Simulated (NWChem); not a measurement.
Molecule: C2H4F2OSi; SMILES F[Si]1(F)COC1

```xyz
10

F      0.0000     1.2819     1.4085
Si     0.0000     0.0000     0.4289
F      0.0000    -1.2819     1.4085
C     -1.1534     0.0000    -1.0473
O      0.0000     0.0000    -1.9025
C      1.1534     0.0000    -1.0473
H     -1.7791    -0.8954    -1.2076
H     -1.7791     0.8954    -1.2076
H      1.7791     0.8954    -1.2076
H      1.7791    -0.8954    -1.2076
```
Atoms are numbered in this order, from 1.

Results from NWChem. Pople sets run with spherical d functions. Geometry: optimised at PBE0/def2-SVP. B3LYP is NWChem's, with the RPA form of VWN correlation. Atomic charges in e: unrestrained fits to the electrostatic potential beside Mulliken populations; buried atoms are poorly determined by the fit.

For level Hartree-Fock/6-31G*:

| Item | Result |
|---|---|
| Mulliken F1 | -0.52 |
| ESP Si2 | 0.92 |
| Mulliken Si2 | 1.46 |
| Mulliken F3 | -0.52 |
| Mulliken C4 | -0.27 |
| Mulliken O5 | -0.65 |

Problem. Estimate the same quantities for level B3LYP/def2-SVP.

Solution. The Mulliken F1 is -0.31, the ESP Si2 comes out as 0.76 and the Mulliken Si2 is 0.87. The Mulliken F3 is -0.31, the Mulliken C4 is -0.02 and the Mulliken O5 is -0.40.
